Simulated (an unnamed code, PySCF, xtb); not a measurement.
Process, species as SMILES: C=C(F)CC=O [3-fluorobut-3-enal] + 4 C (CH4) → C=C (C2H4) + C=O (CH2O) + 2 CC (C2H6) [ethane] + CF (CH3F) [fluoromethane]
Each molecule is optimised on its own at B3LYP-D3(BJ)/def2-TZVP (unnamed code), one conformer each, not searched for the lowest. Frequencies are from the unnamed code or PySCF.

Property: bond separation energy (enthalpy at 298 K, with B3LYP-D3(BJ) rigid-rotor harmonic-oscillator terms), in kJ/mol. Valence correlation only, unless marked. Spin-orbit coupling is left out. Non-relativistic. Basis-set limits of correlation are two-point, X^-3; Hartree-Fock from the larger set. The bracket is a focal-point correction in the basis named.

```csv
level,program,bond separation energy (kJ/mol)
GFN2-xTB,xtb,124.8
HF/6-31G,unnamed code,110.0
HF/cc-pVTZ,unnamed code,97.1
HF/cc-pwCVTZ,unnamed code,97.3
B3LYP/def2-TZVPD,unnamed code,111.8
PBE0-D3(BJ)/def2-TZVPD,unnamed code + dftd3,121.4
BHLYP-D4/def2-TZVPD,unnamed code + dftd4,112.8
```

Problem. What does RI-MP2/CBS(cc-pVTZ,cc-pVQZ)+[CCSD(T)-MP2]/cc-pVTZ (unnamed code) give?

Solution. 113.9 kJ/mol, so BHLYP-D4/def2-TZVPD differs from it by -1.1 kJ/mol.
